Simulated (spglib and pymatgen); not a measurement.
Space group Pnma (No. 62); a = 5.6870 Å, b = 6.0500 Å, c = 14.2421 Å, α = β = γ = 90.00°

| atom | site | symmetry | x | y | z |
|---|---|---|---|---|---|
| Cs | 4c | .m. | 0.0282 | 0.7500 | 0.1277 |
| Re | 4c | .m. | 0.0473 | 0.2500 | 0.3812 |
| O | 8d | 1 | 0.4842 | 0.0149 | 0.1847 |
| O | 4c | .m. | 0.3454 | 0.2500 | 0.4109 |
| O | 4c | .m. | 0.3780 | 0.2500 | 0.0170 |

### Question
With the formal charges Cs +1, Re +7, O -2, give the electrostatic site potentials and the Ewald energy per formula unit.

### Answer
Ewald energy -348.41 eV per CsReO4 (-33616 kJ/mol). Potentials: Cs (4c) -12.10 V, Re (4c) -65.28 V, O (8d) 27.93 V, O (4c at 0.345, 0.250, 0.411) 28.64 V, O (4c at 0.378, 0.250, 0.017) 29.37 V (zero of potential: the cell average). This is the point-charge term alone, without repulsion, polarisation or covalency.

Coordinates from mp-17621 of the Materials Project (computed, not measured). Worked out with spglib and pymatgen to 0.01 Å.
